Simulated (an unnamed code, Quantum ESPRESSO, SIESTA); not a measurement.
## LaAlNi4 (P1, 6 atoms in the cell) computed with different codes at matched settings

Self-consistent single point, at a second geometry (lattice scaled by 0.98). First geometry:

```
CELL_PARAMETERS angstrom
      2.57526    -4.22438     0.00000
      2.57526     4.22438     0.00000
      0.00000     0.00000     4.02643
ATOMIC_POSITIONS crystal
  La 0.49993 0.50158 0.99570
  Al 0.00249 0.99950 0.50982
  Ni 0.17181 0.84093 0.00498
  Ni 0.82534 0.17094 0.99578
  Ni 0.00337 0.49930 0.50045
  Ni 0.49706 0.98776 0.49328
```

Shared settings, as the unnamed code writes them: kpoints.mp_grid.grid = 4 4 4; scf.occupations.method = gaussian; scf.occupations.width = 0.2 eV. Potentials and cutoffs stand in the table.

| code | model | ΔF from the first geometry (meV/atom) | pressure (GPa) | largest force (eV/Å) | cutoff |
|---|---|---|---|---|---|
| SIESTA | GGA PBEsol, numerical atomic orbitals DZP, PseudoDojo PBEsol standard norm-conserving potentials (rewritten from UPF to PSML) | 18.8 | 8.32 | 0.474 | grid 300 Ry |
| Quantum ESPRESSO | PBEsol, GBRV 1.5 ultrasoft (PBESOL) pseudopotentials | 12.4 | 6.99 | 0.491 | 50 Ry |
| unnamed code | PBEsol, PAW files made with PBE | 11.4 | 6.79 | 0.487 | default |

Size of the force on each atom (eV/Å): Sizes of forces hide their directions.

```tsv
code	La1	Al2	Ni3	Ni4	Ni5	Ni6
SIESTA	0.118	0.474	0.422	0.306	0.127	0.417
Quantum ESPRESSO	0.131	0.491	0.367	0.303	0.115	0.388
unnamed code	0.130	0.487	0.367	0.296	0.114	0.385
```

On the unnamed code's run: spin polarisation is off.

The spread over the programs that give each value: ΔF from the first geometry within 7.4 meV/atom; pressure within 1.53 GPa; largest force within 0.017 eV/Å.

SIESTA uses small atom-centred bases, whose incompleteness enters pressures, forces and empty levels differently from a plane-wave cutoff. The unnamed code's pressure is given at a fixed set of plane waves, as the other plane-wave codes print theirs; with its correction for the finite basis it is 6.84 GPa. In the pressure, SIESTA (by 1.43) lies more than 1 GPa from the median of the plane-wave programs.

The shared mesh is coarse (it stands for a supercell whose shortest vector is 16 Å), so the values are not converged in it.

The starting cell comes from a database of computed structures (which also holds hypothetical and non-ambient phases and stackings), without a prior relaxation at this level. Its atoms were displaced at random from the sites of space group no. 65. For this run, on top of that: lattice scaled by 0.98.

Left out of this page: CP2K (unsound by tests on forces, stress, charge or solver warnings).

Keys are those of the unnamed code.
